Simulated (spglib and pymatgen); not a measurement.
```cif
data_Ag4Cl24Dy4Rb8
_chemical_formula_sum 'Rb8 Dy4 Ag4 Cl24'
_space_group_name_H-M_alt 'Fm-3m'
_space_group_IT_number 225
_space_group_name_Hall '-F 4 2 3'
_cell_length_a 10.76479
_cell_length_b 10.76479
_cell_length_c 10.76479
_cell_angle_alpha 90.000
_cell_angle_beta 90.000
_cell_angle_gamma 90.000
loop_
_atom_site_label
_atom_site_type_symbol
_atom_site_symmetry_multiplicity
_atom_site_Wyckoff_symbol
_atom_site_fract_x
_atom_site_fract_y
_atom_site_fract_z
_atom_site_occupancy
Rb1 Rb 8 c 0.25000 0.25000 0.25000 1
Dy1 Dy 4 a 0.00000 0.00000 0.00000 1
Ag1 Ag 4 b 0.50000 0.50000 0.50000 1
Cl1 Cl 24 e 0.00000 0.00000 0.24458 1
```

Question: Decompose the zone-centre vibrations into irreducible representations and say which are IR or Raman active.

Answer: Point group m-3m, 10 atoms in the primitive cell, 30 modes. Γ = A1g + Eg + T1g + 2T2g + 5T1u + T2u. Acoustic: T1u. IR active: 4T1u. Raman active: A1g + Eg + 2T2g. Silent: T1g + T2u. (Labels as in phonopy's character tables, standard setting.)

The structure is the DFT-relaxed one (GGA, GGA+U or r2SCAN) of Materials Project entry mp-1111733. By spglib and pymatgen, symprec 0.01 Å.
